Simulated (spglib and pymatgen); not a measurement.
Space group Pm-3m (No. 221); a = 3.879 Å, b = 3.879 Å, c = 3.879 Å, α = 90.00°, β = 90.00°, γ = 90.00°

```csv
atom,site,symmetry,x,y,z
Mn,3c,4/mm.m,0.0000,0.5000,0.5000
Sn,1a,m-3m,0.0000,0.0000,0.0000
N,1b,m-3m,0.5000,0.5000,0.5000
```

### Question
Expand the sites to the full conventional cell.

### Answer
5 atoms, in fractional coordinates:

```csv
atom,x,y,z
Mn,0.0000,0.5000,0.5000
Mn,0.5000,0.0000,0.5000
Mn,0.5000,0.5000,0.0000
Sn,0.0000,0.0000,0.0000
N,0.5000,0.5000,0.5000
```

Coordinates from mp-505571 of the Materials Project (computed, not measured). (spglib and pymatgen; tolerance 0.01 Å.)
